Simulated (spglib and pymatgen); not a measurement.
PrSiIr structure problem

```
CELL_PARAMETERS angstrom
      6.36484     0.00000     0.00000
      0.00000     6.36484     0.00000
      0.00000     0.00000     6.36484
ATOMIC_POSITIONS crystal
  Pr 0.37426 0.37426 0.37426
  Pr 0.12574 0.62574 0.87426
  Pr 0.87426 0.12574 0.62574
  Pr 0.62574 0.87426 0.12574
  Si 0.66080 0.66080 0.66080
  Si 0.83920 0.33920 0.16080
  Si 0.16080 0.83920 0.33920
  Si 0.33920 0.16080 0.83920
  Ir 0.07037 0.07037 0.07037
  Ir 0.42963 0.92963 0.57037
  Ir 0.57037 0.42963 0.92963
  Ir 0.92963 0.57037 0.42963
```

**Question.** Give the reciprocal lattice vectors (with 2π) and the volume of the Brillouin zone.

**Answer.** rows in 1/Å:
```
0.9872  0.0000  0.0000
0.0000  0.9872  0.0000
0.0000  0.0000  0.9872
```

Zone volume 0.9620 Å⁻³.

**Question.** How many irreducible k-points remain of a Γ-centred 7×7×7 mesh, with time reversal?

**Answer.** 24 of 343.

The structure is the DFT-relaxed one (GGA, GGA+U or r2SCAN) of Materials Project entry mp-1209346. Worked out with spglib and pymatgen to 0.01 Å.
